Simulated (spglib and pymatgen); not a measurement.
## WSeS: one structure

WSeS: trigonal, a = 3.2542 Å, b = 3.2542 Å, c = 36.9023 Å, α = 90.00°, β = 90.00°, γ = 120.00°.

Question: Compute d for (-1 1 3) and (0 -2 3) and their interplanar angle.

Answer: d(-1 1 3) = 2.747 Å, d(0 -2 3) = 1.400 Å, angle between normals 117.3°; both lie in the zone [932].

Question: Give the spacings of the planes (3 1 -2) and (131) and the angle between them.

Answer: d(3 1 -2) = 0.781 Å, d(131) = 0.781 Å, angle between normals 32.4°; both lie in the zone [7 -5 8].

Question: Give the spacings of the planes (3 1 -1) and (023) and the angle between them.

Answer: d(3 1 -1) = 0.781 Å, d(023) = 1.400 Å, angle between normals 46.7°; both lie in the zone [5 -9 6].

The structure is the DFT-relaxed one (GGA, GGA+U or r2SCAN) of Materials Project entry mp-1028772. Analysis: spglib and pymatgen, 0.01 Å.
